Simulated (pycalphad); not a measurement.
Computed with pycalphad from the COST 507 light-alloy database (1999), at 1 atm. The database dates from 1999; later assessments differ in places, in temperatures and in the compounds included. Amounts are mole fractions of atoms. Kinetics are ignored, which matters at the lower temperatures.

Problem. Give the equilibrium state of Cr-46.5Al (at.%) at 427 °C.

Solution. ALCR2, fraction 0.533, with 33.3 Al at.%; AL8CR5_L, fraction 0.467, with 61.5 Al at.%.

Problem. Give the equilibrium state of Cr-46.5Al (at.%) at 1552 °C.

Solution. LIQUID, fraction 0.909, with 47.8 Al at.%; BCC_A2, fraction 0.091, with 33.1 Al at.%.

Database names, with the compositions (at.%) that they take in these runs: AL8CR5_L: Al 62 Cr 38; ALCR2: Cr 67 Al 33. BCC_A2 is bcc.
